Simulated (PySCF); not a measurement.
Gas-phase reaction: 5 Ge₂H₆ + 3 GeHCl → GeHCl₃ + 4 Ge₃H₈

Energies from PySCF, thermal terms from the rigid-rotor harmonic-oscillator model, ideal gas at 1 bar. † marks an energy on the PBE0/def2-TZVP geometry and frequencies; other levels use their own. MP2 and CCSD(T) freeze the core. 6-31G* has spherical d functions here. All species are closed-shell singlets. B3LYP is the form with VWN-RPA correlation. Ge: all electrons, no relativistic terms. GeHCl: computed as isolated molecules; such fragments, hydroxides, amides, oligomers or adducts are transient or little studied in the gas. MP2 isn't extrapolated to the basis-set limit; its ΔH°(298 K) is -481.3 kJ in def2-SVP and -505.9 kJ in def2-TZVPP. CCSD(T) isn't extrapolated to the basis-set limit. The harmonic model lacks anharmonicity and excited electronic states, which grow with temperature; levels with a mode under 35 cm⁻¹ are left out. Internal rotation in Ge₂H₆, Ge₃H₈ is treated as a harmonic vibration of one conformer, which makes the entropy rough.

```tsv
level	ΔE electronic, kJ	ΔH°(298 K), kJ	ΔS°(298 K), J/K	ΔG°(600 K), kJ
B3LYP/6-31G*	-344	-320	-411	-78
BLYP/def2-TZVP†	-295	-272	-417	-26
CCSD(T)/def2-SVP†	-445	-421	-417	-175
HF/6-31G*	-369	-344	-424	-94
HF/def2-TZVP†	-370	-347	-417	-101
M06-2X/def2-TZVP†	-440	-416	-417	-171
MP2/def2-SVP†	-505	-481	-417	-236
MP2/def2-TZVPP†	-530	-506	-417	-260
ωB97M-V/def2-TZVP†	-426	-402	-417	-157
ωB97X-V/def2-TZVP†	-468	-444	-417	-198
```
ΔH° is lowest at MP2/def2-TZVPP† and highest at BLYP/def2-TZVP†. No reference value is set beside these.
